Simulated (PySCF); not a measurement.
Gas-phase reaction: GaOH + 2 H ⇌ GaH + H2O

Method: PySCF energies (xtb for GFN2) plus ideal-gas RRHO corrections (1 bar). † marks an energy on the PBE0/def2-TZVP geometry and frequencies; other levels use their own. MP2 and CCSD(T) freeze the core. 6-31G* has spherical d functions here. Open shells (unrestricted): H (multiplicity 2); the rest are closed-shell singlets. GFN2 has no spin-polarisation term. Ga: all electrons, no relativistic terms. GaOH, GaH: computed as isolated molecules; such fragments, hydroxides, amides, oligomers or adducts are transient or little studied in the gas. MP2 isn't extrapolated to the basis-set limit; its ΔH°(298 K) is -255.1 kJ in def2-SVP and -275.2 kJ in def2-TZVPP. CCSD(T) isn't extrapolated to the basis-set limit; its ΔH°(298 K) is -288.6 kJ in def2-SVP and -308.5 kJ in def2-TZVPP. The harmonic model lacks anharmonicity and excited electronic states, which grow with temperature; levels with a mode under 35 cm⁻¹ are left out. Warning, point group unlike the PBE0 one: GaOH (GFN2-xTB).

| level | ΔE electronic, kJ | ΔH°(298 K), kJ | ΔS°(298 K), J/K | ΔG°(1800 K), kJ |
|---|---|---|---|---|
| BLYP/def2-TZVP† | -330 | -298 | -88 | -104 |
| CCSD(T)/def2-TZVPP† | -340 | -308 | -88 | -114 |
| GFN2-xTB | -309 | -287 | -71 | -125 |
| HF/6-31G* | -246 | -212 | -88 | -19 |
| HF/def2-TZVP† | -253 | -221 | -88 | -27 |
| M06-2X/def2-TZVP† | -323 | -291 | -88 | -97 |
| MP2/def2-SVP† | -286 | -255 | -88 | -61 |
| PBE0/def2-QZVP† | -328 | -297 | -88 | -103 |
| r2SCAN/def2-TZVP† | -319 | -288 | -88 | -93 |
ΔH° is lowest at CCSD(T)/def2-TZVPP† and highest at HF/6-31G*. No reference value is set beside these.
